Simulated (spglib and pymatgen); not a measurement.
Space group Cmcm (No. 63); a = 7.6411 Å, b = 10.5066 Å, c = 6.0121 Å, α = β = γ = 90.00°

| atom | site | symmetry | x | y | z |
|---|---|---|---|---|---|
| Cu | 4c | m2m | 0.0000 | 0.1123 | 0.7500 |
| H | 16h | 1 | 0.1884 | 0.3423 | 0.1131 |
| H | 8g | ..m | 0.1917 | 0.4793 | 0.2500 |
| N | 8g | ..m | 0.2392 | 0.3874 | 0.2500 |
| Cl | 4c | m2m | 0.0000 | 0.1122 | 0.2500 |
| Cl | 4c | m2m | 0.0000 | 0.6602 | 0.2500 |

Q: What layers does a cut along (100) meet, and what is the surface unit cell?

A: Surface mesh 6.012 Å × 10.507 Å, angle 90.0°, area 63.17 Å². The stacking repeats (up to a lateral shift) every 3.821 Å. Layers (atoms within 0.1 Å grouped), per mesh:

```csv
layer,height (Å),atoms,gap to next (Å)
1,0.01,H6,0.38
2,0.39,N2,0.17
3,0.55,N2,0.38
4,0.93,H6,1.45
5,2.38,Cl4 Cu2,1.45
```

Structure: Materials Project mp-862687, relaxed with DFT. Analysis: spglib and pymatgen, 0.01 Å.
